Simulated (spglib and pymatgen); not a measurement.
```
CELL_PARAMETERS angstrom
      2.08172    -8.55814     0.00000
      2.08172     8.55814     0.00000
      0.00000     0.00000     4.04162
ATOMIC_POSITIONS crystal
  La 0.89143 0.10857 0.75000
  La 0.10857 0.89143 0.25000
  Fe 0.25018 0.74982 0.75000
  Fe 0.74982 0.25018 0.25000
  Si 0.69189 0.30811 0.75000
  Si 0.30811 0.69189 0.25000
  Si 0.53757 0.46243 0.75000
  Si 0.46243 0.53757 0.25000
```

Question: Give the reciprocal lattice vectors (with 2π) and the volume of the Brillouin zone.

Answer: rows in 1/Å:
```
 1.5091  -0.3671   0.0000
 1.5091   0.3671   0.0000
 0.0000   0.0000   1.5546
```

Zone volume 1.722 Å⁻³.

Question: How many irreducible k-points remain of a Γ-centred 12×12×12 mesh, with time reversal?

Answer: 301 of 1728.

The structure is the DFT-relaxed one (GGA, GGA+U or r2SCAN) of Materials Project entry mp-1080643. Worked out with spglib and pymatgen to 0.01 Å.
